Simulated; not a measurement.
Trial structure: ReO3Cl, start shape: seesaw, trans O/O.

```xyz
5

Re    -0.1338    -0.4261     0.0000
O     -0.1338    -0.4261     1.8990
O     -0.1338    -0.4261    -1.8990
O      1.7652    -0.4261     0.0000
Cl    -1.3638     1.7044     0.0000
```
Charge 0, spin multiplicity 1.

### Question
Does this structure survive relaxation with PBE-D3(BJ)/def2-TZVP with def2 ECPs, restricted, and what comes out?

### Answer
After 7 energy evaluations the energy has fallen by 550.4 kJ/mol and the intended bonds are there, in a shape that is tetrahedral. The end point (C3v): minimum.

Final geometry:
```xyz
5

Re     0.0433    -0.0868     0.0000
O     -0.4167    -0.9706     1.3958
O     -0.4167    -0.9706    -1.3958
O      1.7471     0.1079     0.0000
Cl    -0.9570     1.9202     0.0000
```

Spin–orbit coupling is left out, which matters for heavy atoms. Bonds are judged by distance (1.2 times the sum of covalent radii, 1.32 for bridging hydrogen, 1.5 where pieces are held stiffly; atoms across a flat four-ring of two O, N, S or halogen bridges, and doubly bridged s-block atoms, are not joined).
